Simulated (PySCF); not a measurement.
Gas-phase reaction: B₂H₆ + BCl₂ → 3 BH₂ + Cl₂

Energies from PySCF, thermal terms from the rigid-rotor harmonic-oscillator model, ideal gas at 1 bar. † marks an energy on the PBE0/def2-TZVP geometry and frequencies; other levels use their own. MP2 and CCSD(T) freeze the core. 6-31G* has spherical d functions here. Open shells (unrestricted): BCl₂ (multiplicity 2), BH₂ (multiplicity 2); the rest are closed-shell singlets. MP2 isn't extrapolated to the basis-set limit. CCSD(T) isn't extrapolated to the basis-set limit.

```tsv
level	ΔH°(298 K), kJ
BLYP/def2-TZVP†	…
CCSD(T)/def2-TZVPP†	…
HF/6-31G*	…
HF/def2-TZVP†	758
MP2/def2-SVP†	999
PBE/def2-SVP	1022
PBE0/def2-QZVP†	972
PBE0/def2-TZVP	…
ωB97X-V/def2-TZVP†	967
```

### Question
Fill in the missing entries.

### Answer

- BLYP/def2-TZVP†, ΔH°(298 K), kJ: 910
- CCSD(T)/def2-TZVPP†, ΔH°(298 K), kJ: 953
- HF/6-31G*, ΔH°(298 K), kJ: 784
- PBE0/def2-TZVP, ΔH°(298 K), kJ: 974
